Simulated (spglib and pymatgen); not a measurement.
```cif
data_Ni4Se28Ta8
_chemical_formula_sum 'Ta8 Ni4 Se28'
_space_group_name_H-M_alt 'C2/m'
_space_group_IT_number 12
_space_group_name_Hall '-C 2y'
_cell_length_a 14.68335
_cell_length_b 3.51497
_cell_length_c 18.64952
_cell_angle_alpha 90.000
_cell_angle_beta 107.778
_cell_angle_gamma 90.000
loop_
_atom_site_label
_atom_site_type_symbol
_atom_site_symmetry_multiplicity
_atom_site_Wyckoff_symbol
_atom_site_fract_x
_atom_site_fract_y
_atom_site_fract_z
_atom_site_occupancy
Ta1 Ta 4 i 0.15270 0.00000 0.40000 1
Ta2 Ta 4 i 0.22800 0.00000 0.09050 1
Ni1 Ni 4 i 0.18980 0.50000 0.20910 1
Se1 Se 4 i 0.35920 0.00000 0.01180 1
Se2 Se 4 i 0.07090 0.50000 0.29570 1
Se3 Se 4 i 0.08750 0.00000 0.13950 1
Se4 Se 4 i 0.16100 0.00000 0.82710 1
Se5 Se 4 i 0.02760 0.50000 0.42010 1
Se6 Se 4 i 0.20500 0.00000 0.55580 1
Se7 Se 4 i 0.25550 0.00000 0.29910 1
```

**Question.** Compute the powder pattern for Cu Kα1 radiation (λ = 1.54056 Å).

**Answer.** Simulated powder pattern, Cu Kα1, λ = 1.54056 Å (kinematic, ideal powder, no thermal factors, no anomalous dispersion; the 30 strongest lines at most, above 1 %, up to 2θ = 90°):

| 2θ (°) | d (Å) | I/Imax (%) | hkl |
|---|---|---|---|
| 12.10 | 7.310 | 11 | (-2 0 1) |
| 12.65 | 6.991 | 100 | (200) |
| 13.51 | 6.550 | 21 | (-2 0 2) |
| 14.96 | 5.918 | 69 | (201)+(003) |
| 16.39 | 5.404 | 18 | (-2 0 3) |
| 19.98 | 4.440 | 16 | (004) |
| 29.87 | 2.989 | 22 | (-4 0 5) |
| 31.21 | 2.863 | 52 | (113) |
| 31.86 | 2.806 | 27 | (310)+(-1 1 4) |
| 33.13 | 2.702 | 28 | (-4 0 6) |
| 33.20 | 2.697 | 28 | (311) |
| 34.31 | 2.612 | 52 | (114) |
| 35.35 | 2.537 | 8.3 | (007) |
| 36.73 | 2.445 | 9.6 | (-6 0 2) |
| 39.20 | 2.296 | 28 | (-6 0 5) |
| 39.97 | 2.254 | 64 | (-5 1 2)+(-3 1 6) |
| 41.05 | 2.197 | 53 | (314) |
| 41.37 | 2.181 | 19 | (207)+(405) |
| 42.78 | 2.112 | 16 | (-1 1 7) |
| 44.93 | 2.016 | 8.3 | (512) |
| 50.78 | 1.797 | 13 | (-7 1 2) |
| 51.09 | 1.786 | 12 | (-5 1 8) |
| 51.44 | 1.775 | 22 | (-3 1 9) |
| 51.45 | 1.775 | 18 | (-7 1 1) |
| 51.99 | 1.757 | 27 | (020) |
| 53.14 | 1.722 | 8.7 | (605) |
| 56.65 | 1.624 | 11 | (802) |
| 63.05 | 1.473 | 8.5 | (-4 2 6) |
| 67.00 | 1.396 | 12 | (-6 2 5) |
| 68.51 | 1.368 | 8.7 | (227)+(425) |

Coordinates from mp-541183 of the Materials Project (computed, not measured). Analysis: spglib and pymatgen, 0.01 Å.
